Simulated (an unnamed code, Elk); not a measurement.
# Ni2SO (model structure): optical spectrum from first principles

Aim: the dielectric function of Ni2SO (model structure), and the optical constants that follow from it. The structure is a model built here, which may or may not match a known phase. It was built so: 1 of the 2 S atoms of the cell replaced by O in the P6_3/mmc structure of NiS. The cell is first relaxed with the unnamed code.

Method: DFT, PBE, all-electron APW+lo, Dirac cores, scalar-relativistic bands, independent-particle optical response without local fields, in Elk 11.2.3 (patched build).

### 1. Starting point

The structure is hexagonal, space group P-6m2 (No. 187). Conventional cell: a = 3.163 Å, b = 3.163 Å, c = 4.931 Å, α = 90.00°, β = 90.00°, γ = 120.00°. Nearest to Ni lie 3 O at 2.20 Å and 3 S at 2.20 Å and 2 Ni at 2.47 Å. Nearest to S lie 6 Ni at 2.20 Å. Nearest to O lie 6 Ni at 2.20 Å. 1 of the 2 S atoms of the cell replaced by O in the P6_3/mmc structure of NiS. Farther neighbours and most contacts between anions are not listed.

Structure file:

```cif
data_structure
_symmetry_space_group_name_H-M 'P 1'
_symmetry_Int_Tables_number 1
_cell_length_a 3.1625
_cell_length_b 3.1625
_cell_length_c 4.9308
_cell_angle_alpha 90.000
_cell_angle_beta 90.000
_cell_angle_gamma 120.000
_cell_volume 42.71
loop_
_atom_site_label
_atom_site_type_symbol
_atom_site_fract_x
_atom_site_fract_y
_atom_site_fract_z
_atom_site_occupancy
Ni1 Ni 0.00000 0.00000 0.50000 1
Ni2 Ni 0.00000 0.00000 0.00000 1
S3 S 0.33333 0.66667 0.25000 1
O4 O 0.66667 0.33333 0.75000 1
```

### 2. Relaxation

Spectra hang on bond lengths, so the cell is first brought to its minimum.

This step: DFT, PBE, plane-wave PAW, default files, scalar-relativistic, relaxation (unnamed code).

The input, input.yaml:

```yaml
crystal:
  lattice:
    - [3.16251638, 0.0, 0.0]
    - [-1.58125819, 2.73881952, 0.0]
    - [0.0, 0.0, 4.93075546]
  atoms:
    - { symbol: Ni, position: [0.0, 0.0, 0.5], spin: 1.0 }
    - { symbol: Ni, position: [0.0, 0.0, 0.0], spin: 1.0 }
    - { symbol: S, position: [0.33333333, 0.66666667, 0.25] }
    - { symbol: O, position: [0.66666667, 0.33333333, 0.75] }
magnetization:
  spin_polarized: true
kpoints:
  mp_grid: { grid: [8, 8, 5] }
scf:
  occupations: { method: fermi_dirac, width: 0.05 }
hamiltonian:
  xc: pbe
output:
  forces: true
  stress: true
relax:
  f_tol: 0.02
  max_steps: 50
  cell: {}
```

On the command line:

```console
$ dft run input.yaml --threads 2 --pin off --max-ram 5120MiB --backend cpu --events-out ev --progress --plain --runs-dir out
```

Numbers of over 12 decimals in the logs are rounded to 6 here.

Log:

```text
Engine: dft, aarch64-unknown-linux-gnu
Pseudopotentials: kind: paw
Pseudopotential: Ni, paw, valence charge 18, recommended cutoff 420 eV (normal), Ni.paw
Pseudopotential: S, paw, valence charge 6, recommended cutoff 420 eV (normal), S.paw
Pseudopotential: O, paw, valence charge 6, recommended cutoff 420 eV (normal), O.paw
Functional definition: PBE
  parameter kappa = 0.804
  parameter beta = 0.066725
  exchange = pbe_x(kappa = kappa, mu = beta*pi^2/3)
  correlation = pbe_c(beta = beta)
Crystal: 4 atoms, lattice volume = 42.708 Å³
Basis set: ecut = 420 eV, 845 PW (Γ), exchange–correlation on 48×48×72 points (8 copies of the dense FFT grid, shifted against one another)
Bands: 30, of which v1, the nominal top of the filled ones, is band 24 counted from 1 (23 counted from 0)
Symmetry: 12 space group operations
Space group: P-6m2 (ITA 187), of the structure as read, at distance tolerance 3.5e-5 Å
Magnetic group: BNS 187.209 (UNI 1439), of the structure as read, at distance tolerance 3.5e-5 Å
k-points: 30 of 320 (time reversal used)
Non-local potential: Ni, projectors of the file, l = 0: 3, l = 1: 2, l = 2: 3, l = 3: 1
Non-local potential: S, projectors of the file, l = 0: 2, l = 1: 2, l = 2: 2
Non-local potential: O, projectors of the file, l = 0: 2, l = 1: 2, l = 2: 1
PAW form: soft (Blöchl's): semilocal exchange-correlation on the pseudo side does not see the compensation charge
PAW one-centre angular grid: Ni, 590 points (default); XC on 64 Gauss nodes
PAW one-centre angular grid: S, 110 points (default); XC on 64 Gauss nodes
PAW one-centre angular grid: O, 110 points (default); XC on 64 Gauss nodes
Initial density: superposition of atomic densities (chi_scale 0.1, normalization cell, long waves kept (reshape's long-wave potential 0.27 eV rms))
Starting moments: Σ|m| = 2 μB on 2 of 4 sites
Initial wavefunctions: pseudopotential atomic-orbital guess
Functional: x = pbe(κ = 0.804, μ = 0.219515), c = pbe(β = 0.066725)
SCF iter   1: F=—  HF=-13144.217021 eV  |F-HF|=—  |Δ(HF+E_count)|=         —  Δρ=1.27e-1 (↑8.41e-2 ↓1.27e-1)  dr2=2.05e1  dr2_m=3.62e-1  M=1.324 μB ∫|m|=1.344 μB  β_m=0.30  ethr=3.10e-3  ⟨swp⟩=6.1  Hψ=7410  notcnv=0
Mixer restart at iter 1: flushing history
preconditioner: auto → Kerker (q_TF=auto, 2.782 Å⁻¹)  [metal: Δε(μ)=0.012 eV  Ē_g=9.422 eV  σ=0.050 eV  W_gap=0.06  n_scr=22 (ndim 8)  ℏωp=32.1 eV  f_vac=0.000  D(μ)=3.94/eV (n_scr^D=42)]
spin=Collinear: Kerker preconditioning applied to the charge; magnetization (m = ρ↑ − ρ↓) channel mixes plain (no charge-response kernel on spin).
SCF iter   2: F=—  HF=-13146.181459 eV  |F-HF|=—  |Δ(HF+E_count)|=    1.96e0  Δρ=4.50e-2 (↑2.39e-2 ↓4.50e-2)  dr2=2.02e0  dr2_m=1.88e-1  M=1.363 μB ∫|m|=1.389 μB  β_m=0.34  ethr=3.10e-3  ⟨swp⟩=3.0  Hψ=3895  notcnv=0  defer=18
SCF iter   3: F=—  HF=-13146.948773 eV  |F-HF|=—  |Δ(HF+E_count)|=   7.67e-1  Δρ=4.40e-2 (↑1.69e-2 ↓4.40e-2)  dr2=1.46e0  dr2_m=1.93e-1  M=1.190 μB ∫|m|=1.219 μB  β_m=0.40  ethr=3.10e-3  ⟨swp⟩=2.1  Hψ=2554  notcnv=0  defer=16
SCF iter   4: F=—  HF=-13147.755003 eV  |F-HF|=—  |Δ(HF+E_count)|=   8.06e-1  Δρ=3.08e-2 (↑3.08e-2 ↓1.25e-2)  dr2=3.06e-1  dr2_m=1.25e-1  M=0.836 μB ∫|m|=0.872 μB  β_m=0.52  ethr=3.05e-3  ⟨swp⟩=3.0  Hψ=2956  notcnv=0  defer=19
SCF iter   5: F=—  HF=-13147.518225 eV  |F-HF|=—  |Δ(HF+E_count)|=   2.37e-1  Δρ=2.09e-2 (↑2.09e-2 ↓1.32e-2)  dr2=6.84e-2  dr2_m=8.16e-2  M=0.418 μB ∫|m|=0.467 μB  β_m=0.76  ethr=6.38e-4  ⟨swp⟩=2.5  Hψ=3439  notcnv=0  defer=20
SCF iter   6: F=—  HF=-13147.736100 eV  |F-HF|=—  |Δ(HF+E_count)|=         —  Δρ=1.77e-2 (↑1.77e-2 ↓9.17e-3)  dr2=2.86e-2  dr2_m=6.94e-2  M=0.104 μB ∫|m|=0.134 μB  β_m=0.76  ethr=1.42e-4  ⟨swp⟩=2.2  Hψ=2971  notcnv=0  defer=20
Mixer restart at iter 6: flushing history
SCF iter   7: F=—  HF=-13147.743874 eV  |F-HF|=—  |Δ(HF+E_count)|=   7.77e-3  Δρ=1.46e-2 (↑3.72e-3 ↓1.46e-2)  dr2=6.80e-2  dr2_m=1.72e-2  M=0.052 μB ∫|m|=0.069 μB  β_m=0.84  ethr=5.96e-5  ⟨swp⟩=2.2  Hψ=3906  notcnv=0  defer=18
SCF iter   8: F=—  HF=-13147.765577 eV  |F-HF|=—  |Δ(HF+E_count)|=   2.17e-2  Δρ=1.41e-2 (↑1.41e-2 ↓9.00e-3)  dr2=1.36e-1  dr2_m=3.52e-3  M=0.029 μB ∫|m|=0.039 μB  β_m=0.66  ethr=5.96e-5  ⟨swp⟩=3.0  Hψ=3913  notcnv=0  defer=24
SCF iter   9: F=—  HF=-13147.729189 eV  |F-HF|=—  |Δ(HF+E_count)|=   3.64e-2  Δρ=7.96e-4 (↑7.96e-4 ↓3.98e-4)  dr2=5.10e-4  dr2_m=4.53e-5  M=0.006 μB ∫|m|=0.009 μB  β_m=0.65  ethr=5.96e-5  ⟨swp⟩=2.1  Hψ=3807  notcnv=0  defer=23
SCF iter  10: F=—  HF=-13147.729073 eV  |F-HF|=—  |Δ(HF+E_count)|=   1.16e-4  Δρ=3.90e-4 (↑2.09e-4 ↓3.90e-4)  dr2=1.39e-4  dr2_m=9.21e-6  M=0.003 μB ∫|m|=0.004 μB  β_m=0.69  ethr=1.06e-6  ⟨swp⟩=2.0  Hψ=2721  notcnv=0  defer=23
SCF iter  11: F=—  HF=-13147.729080 eV  |F-HF|=—  |Δ(HF+E_count)|=   7.39e-6  Δρ=2.36e-4 (↑2.36e-4 ↓1.79e-4)  dr2=5.19e-5  dr2_m=2.67e-6  M=0.001 μB ∫|m|=0.002 μB  β_m=0.84  ethr=2.89e-7  ⟨swp⟩=2.0  Hψ=2561  notcnv=0  defer=23
SCF iter  12: F=—  HF=-13147.729081 eV  |F-HF|=—  |Δ(HF+E_count)|=   1.23e-6  Δρ=8.83e-5 (↑8.83e-5 ↓6.61e-5)  dr2=9.79e-6  dr2_m=5.47e-7  M=0.001 μB ∫|m|=0.001 μB  β_m=0.89  ethr=1.08e-7  ⟨swp⟩=2.3  Hψ=2500  notcnv=0  defer=23
SCF iter  13: F=—  HF=-13147.729083 eV  |F-HF|=—  |Δ(HF+E_count)|=   1.73e-6  Δρ=2.82e-5 (↑2.82e-5 ↓1.94e-5)  dr2=1.82e-6  dr2_m=3.83e-8  M=0.000 μB ∫|m|=0.000 μB  β_m=0.95  ethr=2.04e-8  ⟨swp⟩=2.0  Hψ=2569  notcnv=0  defer=23
SCF iter  14: F=—  HF=-13147.729083 eV  |F-HF|=—  |Δ(HF+E_count)|=   2.06e-7  Δρ=5.01e-6 (↑5.01e-6 ↓4.76e-6)  dr2=7.85e-8  dr2_m=1.65e-9  M=-0.000 μB ∫|m|=0.000 μB  β_m=0.97  ethr=3.78e-9  ⟨swp⟩=2.1  Hψ=2614  notcnv=0  defer=23
SCF iter  15: F=—  HF=-13147.729083 eV  |F-HF|=—  |Δ(HF+E_count)|=   5.89e-9  Δρ=1.71e-6 (↑1.71e-6 ↓1.31e-6)  dr2=2.27e-9  dr2_m=3.56e-10  M=-0.000 μB ∫|m|=0.000 μB  β_m=0.99  ethr=1.64e-10  ⟨swp⟩=2.1  Hψ=2653  notcnv=0  defer=23
SCF iter  16: F=-13147.729083 eV  HF=-13147.729083 eV  |F-HF|=1.18e-10  |Δ(HF+E_count)|=  2.91e-11  Δρ=5.07e-7 (↑4.22e-7 ↓5.07e-7)  dr2=1.39e-10  dr2_m=3.89e-11  M=-0.000 μB ∫|m|=0.000 μB  ethr=4.72e-12  ⟨swp⟩=1.5  Hψ=5275  notcnv=0
WARN: the starting moments were not kept: the SCF closed with an absolute magnetisation of 8.3e-6 μB, where they sum to 2 μB in size (2 sites). That is at most 0.1 of that sum. Measured as dr2_m measures the in/out step, that magnetisation stands 3.9e-11 eV from none, at or under the dr2_threshold of 1.0e-7 eV: it is no larger than a step whose dr2_m would equal this threshold. The system may hold no moment; this SCF [...]
SCF 1 converged in 16 iterations: F = -13147.729083 eV  dr2 = 1.39e-10
[...]
SCF iter  10: F=-13147.799124 eV  HF=-13147.799124 eV  |F-HF|=1.39e-7  |Δ(HF+E_count)|=   2.12e-7  Δρ=1.06e-5 (↑1.04e-5 ↓1.06e-5)  dr2=1.75e-7  dr2_m=5.50e-12  M=0.000 μB ∫|m|=0.000 μB  ethr=8.32e-10  ⟨swp⟩=3.0  Hψ=6587  notcnv=0
the starting moments were not kept: the SCF closed with an absolute magnetisation of 4.9e-6 μB, where they sum to 2 μB in size (2 sites). That is at most 0.1 of that sum. Measured as dr2_m measures the in/out step, that magnetisation stands 2.1e-11 eV from none, at or under the dr2_threshold of 4.0e-7 eV: it is no larger than a step whose dr2_m would equal this threshold.
SCF 3 converged in 10 iterations: F = -13147.799124 eV  dr2 = 1.75e-7
relax step   3: F+E_penalty+E_count = -13147.79912353 eV  Δ(F+E_penalty+E_count) = -2.376e-2 eV  max|allowed force component| = 9.132e-2 eV/Å  Δτ_max = 0.0149 Å  P = +0.195 GPa  Ω = 44.285 Å³  energy of the carried Pulay correction = -3.152e-3 eV  (10 SCF iters, dr2 threshold 4.00e-7 eV, accepted)
[...]
relax step   4: F+E_penalty+E_count = -13147.79984814 eV  Δ(F+E_penalty+E_count) = -7.246e-4 eV  max|allowed force component| = 1.851e-2 eV/Å  Δτ_max = 0.0041 Å  P = -0.082 GPa  Ω = 44.323 Å³  energy of the carried Pulay correction = -3.226e-3 eV  (9 SCF iters, dr2 threshold 4.00e-7 eV, accepted)
[...]
relax step   5: F+E_penalty+E_count = -13147.79995667 eV  Δ(F+E_penalty+E_count) = -1.085e-4 eV  max|allowed force component| = 1.508e-3 eV/Å  Δτ_max = 0.0011 Å  P = +0.011 GPa  Ω = 44.290 Å³  energy of the carried Pulay correction = -3.162e-3 eV  (9 SCF iters, dr2 threshold 3.83e-8 eV, accepted)
[...]
relax step   6: F+E_penalty+E_count = -13147.80421748 eV  Δ(F+E_penalty+E_count) = -4.261e-3 eV  max|allowed force component| = 1.720e-3 eV/Å  Δτ_max = 0.0000 Å  P = +0.142 GPa  Ω = 44.290 Å³  stress off target by 2.60e-1 GPa  SCF on the basis re-selected at this cell (its energy is not comparable with the rows above)  (12 SCF iters)
[...]
relax step   7: F+E_penalty+E_count = -13147.80418708 eV  Δ(F+E_penalty+E_count) = +3.040e-5 eV  max|allowed force component| = 8.344e-3 eV/Å  Δτ_max = 0.0002 Å  P = -0.003 GPa  Ω = 44.322 Å³  energy of the carried Pulay correction = -5.984e-5 eV  (8 SCF iters, dr2 threshold 1.70e-7 eV, accepted)
iter 1 solved again at ethr=2.70e-7 eV; its pass at ethr=3.10e-3 eV (dr2=1.30e-4 eV) is discarded
SCF iter   1: F=—  HF=-13147.804130 eV  |F-HF|=—  |Δ(HF+E_count)|=         —  Δρ=1.12e-4 (↑1.12e-4 ↓1.12e-4)  dr2=4.60e-7  dr2_m=3.12e-11  M=-0.000 μB ∫|m|=0.000 μB  β_m=0.65  ethr=2.70e-7  ⟨swp⟩=3.0  Hψ=12020  notcnv=0
preconditioner: auto → none  [metal: Δε(μ)=0.049 eV  Ē_g=9.594 eV  σ=0.050 eV  W_gap=0.24  n_scr=2 (ndim 8)  ℏωp=31.6 eV  f_vac=0.008  D(μ)=2.46/eV (n_scr^D=22)]
SCF iter   2: F=—  HF=-13147.804217 eV  |F-HF|=—  |Δ(HF+E_count)|=   8.69e-5  Δρ=3.92e-5 (↑3.92e-5 ↓3.92e-5)  dr2=6.31e-8  dr2_m=1.71e-11  M=-0.000 μB ∫|m|=0.000 μB  β_m=0.64  ethr=9.59e-10  ⟨swp⟩=2.0  Hψ=2877  notcnv=0
SCF iter   3: F=—  HF=-13147.804228 eV  |F-HF|=—  |Δ(HF+E_count)|=   1.12e-5  Δρ=6.89e-6 (↑6.89e-6 ↓6.71e-6)  dr2=6.03e-8  dr2_m=4.22e-12  M=-0.000 μB ∫|m|=0.000 μB  β_m=0.44  ethr=1.31e-10  ⟨swp⟩=2.0  Hψ=2707  notcnv=0
SCF iter   4: F=—  HF=-13147.804228 eV  |F-HF|=—  |Δ(HF+E_count)|=   2.03e-9  Δρ=6.12e-7 (↑5.50e-7 ↓6.12e-7)  dr2=6.35e-10  dr2_m=4.30e-12  M=-0.000 μB ∫|m|=0.000 μB  β_m=0.44  ethr=1.26e-10  ⟨swp⟩=2.0  Hψ=2470  notcnv=0
SCF iter   5: F=—  HF=-13147.804235 eV  |F-HF|=—  |Δ(HF+E_count)|=   7.50e-6  Δρ=1.01e-6 (↑9.23e-7 ↓1.01e-6)  dr2=1.25e-9  dr2_m=3.42e-12  M=-0.000 μB ∫|m|=0.000 μB  β_m=0.44  ethr=1.32e-12  ⟨swp⟩=3.0  Hψ=3964  notcnv=0
SCF iter   6: F=—  HF=-13147.804235 eV  |F-HF|=—  |Δ(HF+E_count)|=  5.80e-10  Δρ=5.91e-7 (↑5.18e-7 ↓5.91e-7)  dr2=3.04e-10  dr2_m=1.46e-12  M=-0.000 μB ∫|m|=0.000 μB  β_m=0.70  ethr=1.32e-12  ⟨swp⟩=2.0  Hψ=2531  notcnv=0
SCF iter   7: F=—  HF=-13147.804235 eV  |F-HF|=—  |Δ(HF+E_count)|=  3.49e-10  Δρ=1.39e-7 (↑1.39e-7 ↓1.27e-7)  dr2=1.68e-11  dr2_m=2.15e-13  M=-0.000 μB ∫|m|=0.000 μB  β_m=0.68  ethr=1.00e-12  ⟨swp⟩=2.0  Hψ=2513  notcnv=0
SCF iter   8: F=-13147.804235 eV  HF=-13147.804235 eV  |F-HF|=1.82e-12  |Δ(HF+E_count)|=  1.64e-11  Δρ=3.56e-8 (↑3.56e-8 ↓2.89e-8)  dr2=2.03e-12  dr2_m=1.25e-14  M=-0.000 μB ∫|m|=0.000 μB  ethr=1.00e-12  ⟨swp⟩=3.0  Hψ=5990  notcnv=0
the starting moments were not kept: the SCF closed with an absolute magnetisation of 2.5e-7 μB, where they sum to 2 μB in size (2 sites). That is at most 0.1 of that sum. Measured as dr2_m measures the in/out step, that magnetisation stands 5.9e-14 eV from none, at or under the dr2_threshold of 4.0e-11 eV: it is no larger than a step whose dr2_m would equal this threshold.
SCF 8 converged in 8 iterations: F = -13147.804235 eV  dr2 = 2.03e-12
relax step   8: F+E_penalty+E_count = -13147.80423534 eV  Δ(F+E_penalty+E_count) = -4.825e-5 eV  max|allowed force component| = 8.437e-3 eV/Å  Δτ_max = 0.0000 Å  P = -0.002 GPa  Ω = 44.322 Å³  stress off target by 3.81e-2 GPa  SCF on the basis re-selected at this cell (its energy is not comparable with the rows above)  (8 SCF iters)
basis re-selected at this cell: Δ(F+E_penalty+E_count) = -4.825e-5 eV, ΔP = +0.001 GPa vs the last step (what re-selecting the basis moved, of the pressure what is left beyond the Pulay correction that the steps carried, after the strain that the cell walked since its last selection, with what the two solves' SCF thresholds leave and, on support functions, any second-order correction that the steps lacked; it is no m [...]
SCF converged after 8 iterations
Magnetization: -0.0000 μB (24.0000 up, 24.0000 down)
Absolute magnetization: 0.0000 μB (∫|ρ↑−ρ↓|, with the PAW one-centre terms)
Spin contamination: 0.0000 ħ² per cell (⟨S²⟩ above its minimum at these occupations)
Per-site moments (μB) at R_I (Å): [(-9.456807112723369e-8, 0.912897), (-9.456807088332849e-8, 0.912897), (2.7835446531757843e-10, 0.926467), (-4.0392857186463914e-8, 0.912897)]
Free energy (F): -13147.804235 eV
Harris-Foulkes:  -13147.804235 eV  (|F-HF|=1.82e-12)
Internal energy: -13147.783530 eV  (E = F + TS)
E sigma→0 (E₀):  -13147.793883 eV
Entropy (-TS):   -0.020706 eV (-5.176 meV/atom)
Fermi energy:    13.798520 eV
--- Per-component energies (eV) ---
  E_band       = -667.905364
  E_kinetic    = 845.875028
  E_local      = -8576.910262  (includes V_loc(G=0)·N_el)
  E_nonlocal   = 1360.506794
  E_hartree    = 3603.609219
  E_xc         = -339.012224
  E_vxc        = -398.510396  (∫ρ·V_xc dr)
  E_paw        = -4025.914032  (= ΣΔE_a)
  E_vpaw       = -1106.088179  (= ΣTr[D̂ρ^β])
  E_aug_tail   = 0.003290  (compensation charges beyond the density's cutoff)
  E_ewald      = -6015.941343
  E_smearing   = -0.020706  (= −TS)
  E_closure    = 0.000000  (closes the sum)
  Σ components = -13147.804235   (vs F -13147.804235, Δ=0.00e0)
--- Forces (eV/Å), atoms counted from 1 ---
  atom   1  Ni     0.00000000    -0.00000000     0.00843693
  atom   2  Ni     0.00000000    -0.00000000    -0.00843693
  atom   3  S     -0.00000000    -0.00000000     0.00000000
  atom   4  O      0.00000000     0.00000000     0.00000000
  max |Σ_I F_I| component: 6.79e-17 eV/Å
--- Stress (GPa, compression-positive) ---
        0.016284      -0.000000      -0.000000
       -0.000000       0.016284      -0.000000
       -0.000000      -0.000000      -0.038144
  P = ⅓ Tr σ = -0.0019 GPa (-0.019 kbar)
--- Relaxed structure (6 steps of the walk, 6 accepted, 2 SCFs on fresh bases) ---
  F+E_penalty+E_count = -13147.80423534 eV   max|allowed force component| = 8.437e-3 eV/Å   (the final SCF, on the basis selected at the relaxed cell)
  cell:  # Å, volume = 44.3216 Å³
    - [3.160329, 0, 0.0]
    - [-1.580164, 2.736925, 0.0]
    - [0.0, 0.0, 5.124127]
  atoms:
    - { symbol: Ni, position: [0, 0, 0.505587] }
    - { symbol: Ni, position: [0, 0, -0.00558686] }
    - { symbol: S, position: [0.333333, 0.666667, 0.250000] }
    - { symbol: O, position: [0.666667, 0.333333, 0.750000] }
```

It took 39 s on 2 threads of Arm Neoverse V2, shared host; peak memory 0.35 GiB.

The steps of the relaxation:

| step | energy less that of the first step (eV) | largest force component (eV/Å) | pressure (GPa) | volume (Å³) |
| --- | --- | --- | --- | --- |
| 1 | 0.0000 | 0.6540 | 8.05 | 42.71 |
| 2 | -0.0463 | 0.4205 | 4.04 | 43.49 |
| 3 | -0.0700 | 0.0913 | 0.20 | 44.28 |
| 4 | -0.0708 | 0.0185 | -0.08 | 44.32 |
| 5 | -0.0709 | 0.0015 | 0.01 | 44.29 |
| 6* | -0.0751 | 0.0017 | 0.14 | 44.29 |
| 7 | -0.0751 | 0.0083 | 0.00 | 44.32 |
| 8* | -0.0752 | 0.0084 | 0.00 | 44.32 |

Relaxation steps marked * repeat the geometry before them on a plane-wave basis chosen anew for their cell, so energy and pressure can jump there.

Forces are held to the 12 operations that the run works with; a distortion that breaks them can't arise in this run.

| conventional cell, symmetrised | before | after | change |
| --- | --- | --- | --- |
| a (Å) | 3.163 | 3.160 | -0.1 % |
| b (Å) | 3.163 | 3.160 | -0.1 % |
| c (Å) | 4.931 | 5.124 | +3.9 % |
| volume (Å³/atom) | 10.68 | 11.08 | +3.8 % |

The atoms that moved most (Å, as changes of fractional coordinates times the final cell):

| atom | dx | dy | dz | length |
| --- | --- | --- | --- | --- |
| Ni1 | 0.000 | 0.000 | 0.029 | 0.029 |
| Ni2 | 0.000 | 0.000 | -0.029 | 0.029 |

Final coordinates:

```xyz
4
Lattice="3.1603 0.0000 0.0000 -1.5802 2.7369 0.0000 0.0000 0.0000 5.1241" Properties=species:S:1:pos:R:3 pbc="T T T"
Ni    0.0000    0.0000    2.5907
Ni    0.0000    0.0000   -0.0286
S     0.0000    1.8246    1.2810
O     1.5802    0.9123    3.8431
```

The relaxation ends with a largest force component of 0.0084 eV/Å and a pressure of 0.00 GPa. The starting moments have collapsed: the run ends non-magnetic.

(Continued in part 2 of 3.)

[Machine, clock and banner lines and Python warnings are left out of the logs.]

[Logs are printed without paths, hosts, clocks, repeated set-up lines and the standing remarks that a program may print on its own settings, such as how far it seeks lower states.]

[Hosts, paths, dates, database ids (printed as entryN), source tags and the programs' standing remarks are cut or masked in the printed files.]
